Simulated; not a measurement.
Constitutional and geometric isomers with formula H5BSi2. All species are isolated molecules in the gas phase. One relaxed conformer stands for each flexible species; it need not be the lowest. Strings in code marks are SMILES.

Quantity: electronic energy of isomers of H5BSi2 relative to `B1[SiH2][SiH2]1`; case `[H]/B=[SiH]\[SiH3]`. Reference level: composite: frozen-core CCSD(T) with HF/cc-pVQZ and the correlation energy extrapolated as X^-3 from cc-pVTZ and cc-pVQZ, plus CCSDT(Q) minus CCSD(T) in cc-pVDZ // PBE0-D3(BJ)/def2-TZVP, which gives 17.8 kcal/mol and has limits of its own. All levels are single points, each species at its own geometry of the level named after //, DFT without a dispersion term. Costs are rough core-time ratios to PBE, each species on one shared machine, summed over the species compared; in molecules this small the fixed start-up share makes them lower than scaling laws suggest.

Geometry of `[H]/B=[SiH]\[SiH3]` (neutral, multiplicity 1):

Cartesian coordinates (Å):
SMILES: [H]/B=[SiH]\[SiH3]
```xyz
8

B      1.9639    -0.0160    -0.6639
Si     0.7872    -0.6319     0.5997
Si    -1.2693     0.3514     0.1706
H      2.7577     0.5770    -1.3101
H      0.8908    -2.0617     0.9834
H     -2.1599    -0.5211    -0.6403
H     -0.9948     1.6091    -0.5745
H     -1.9755     0.6932     1.4350
```
Charge 0, spin multiplicity 1.

```tsv
level	cost relative to PBE	difference from the reference (kcal/mol)
frozen-core CCSD(T)/6-31g	0.3	-5.83
LDA/cc-pVTZ	0.6	+8.25
BLYP/cc-pVTZ	0.9	-0.07
frozen-core CCSD(T)/cc-pVDZ	1	-1.54
PBE0/cc-pVTZ	1	+3.57
PBE/cc-pVTZ	1	+3.95
B3LYP/cc-pVTZ	1	+0.24
HSE06/cc-pVTZ	1	+3.56
LC-ωPBE/cc-pVTZ	1	+3.61
frozen-core CCSDT(Q)/6-31g	5	-5.83
frozen-core CCSD(T)/cc-pVTZ	9	-0.22
```
